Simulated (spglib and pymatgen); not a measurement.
Total pair distribution g(r) of the ideal crystal, all pairs weighted alike, broadened by a Gaussian of σ = 0.08 Å:

(r (Å), g(r)): (1.7, 0.00); (1.8, 0.04); (1.9, 0.60); (2.0, 1.91); (2.1, 1.29); (2.2, 0.28); (2.3, 0.82); (2.4, 1.42); (2.5, 0.52); (2.6, 0.05); (2.7, 0.22); (2.8, 1.40); (2.9, 1.90); (3.0, 1.44); (3.1, 3.19); (3.2, 2.37); (3.3, 1.23); (3.4, 1.40); (3.5, 0.45); (3.6, 0.06); (3.7, 0.43); (3.8, 1.42); (3.9, 1.02); (4.0, 0.33); (4.1, 0.22); (4.2, 0.08); (4.3, 0.49); (4.4, 1.58); (4.5, 1.10); (4.6, 0.18); (4.7, 0.29); (4.8, 1.21); (4.9, 1.70); (5.0, 1.58); (5.1, 0.99); (5.2, 1.00); (5.3, 1.83); (5.4, 2.61); (5.5, 2.16); (5.6, 1.13); (5.7, 0.25); (5.8, 0.01); (5.9, 0.00); (6.0, 0.01)

To which candidate does the pair distribution belong?
A. Rb2AgRhF6, Fm-3m (No. 225), a = b = c = 8.8445 Å, α = β = γ = 90.00°
B. Rb2AgPdF6, Fm-3m (No. 225), a = b = c = 8.6652 Å, α = β = γ = 90.00°
C. Rb2ScAgF6, Fm-3m (No. 225), a = b = c = 8.9860 Å, α = β = γ = 90.00°

A, Rb2AgRhF6, Fm-3m (No. 225), a = b = c = 8.8445 Å, α = β = γ = 90.00°

Other candidates: Rb2ScAgF6, DFT-relaxed, Materials Project mp-1110600; Rb2AgPdF6, DFT-relaxed, Materials Project mp-1110603.

The structure is the DFT-relaxed one (GGA, GGA+U or r2SCAN) of Materials Project entry mp-1110602. (spglib and pymatgen; tolerance 0.01 Å.)
